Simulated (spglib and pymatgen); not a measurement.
# Na7In3Se8: one structure

Space group P-1 (No. 2); a = 6.7029 Å, b = 10.4515 Å, c = 13.5425 Å, α = 91.57°, β = 90.04°, γ = 90.23°

```
atom  site  symmetry       x       y       z
----  ----  --------  ------  ------  ------
Na      2i         1  0.7446  0.1285  0.4837
Na      2i         1  0.2800  0.1095  0.2739
Na      2i         1  0.7315  0.3862  0.2336
Na      2i         1  0.2541  0.3602  0.0200
Na      2i         1  0.4822  0.6231  0.3663
Na      2i         1  0.4780  0.8604  0.1243
Na      2i         1  0.1462  0.6265  0.1784
In      2i         1  0.1277  0.1563  0.6953
In      2i         1  0.1372  0.3824  0.4346
In      2i         1  0.8651  0.1118  0.0739
Se      2i         1  0.2583  0.1674  0.5091
Se      2i         1  0.7464  0.0750  0.2560
Se      2i         1  0.7460  0.3320  0.0229
Se      2i         1  0.2508  0.8419  0.3064
Se      2i         1  0.2507  0.0771  0.0477
Se      2i         1  0.2735  0.3378  0.8041
Se      2i         1  0.2496  0.5817  0.5471
Se      2i         1  0.2619  0.3863  0.2572
```

Question: List the strongest reflections for Mo Kα radiation (λ = 0.71073 Å).

Answer: Simulated powder pattern, Mo Kα, λ = 0.71073 Å (kinematic, ideal powder, no thermal factors, no anomalous dispersion; the 30 strongest lines at most, above 1 %, up to 2θ = 45°):

```
2θ (°)  d (Å)  I/Imax (%)                hkl
------  -----  ----------  -----------------
4.99    8.163          47              (011)
6.08    6.703          25              (100)
7.88    5.171          41              (111)
9.73    4.191          46           (0 -2 2)
9.74    4.185          46           (0 -1 3)
9.99    4.082          32              (022)
11.46   3.558          38           (1 -2 2)
11.50   3.548          43  (1 1 -3)+(1 2 -2)
11.72   3.480          44              (122)
12.02   3.395          33           (0 -3 1)
12.05   3.384          32              (004)
12.17   3.351         100        (200)+(031)
13.18   3.096          26     (211)+(1 -3 0)
15.64   2.612          67              (040)
15.69   2.604          67              (015)
15.80   2.585          33        (222)+(124)
16.23   2.518          25              (133)
17.10   2.390          65           (2 -3 1)
17.16   2.382          65           (-2 0 4)
18.88   2.166          72           (0 -3 5)
19.90   2.056          41        (051)+(240)
19.92   2.054          17              (215)
19.96   2.051          23        (026)+(320)
20.06   2.041          22              (044)
20.74   1.974          18           (3 -2 2)
20.78   1.970          18           (3 1 -3)
20.86   1.963          19  (-3 2 2)+(-1 2 6)
20.93   1.957          28              (322)
23.49   1.746          31           (-2 4 4)
28.33   1.452          26  (3 5 -3)+(3 -1 7)
```

Coordinates from mp-541689 of the Materials Project (computed, not measured). Analysis: spglib and pymatgen, 0.01 Å.
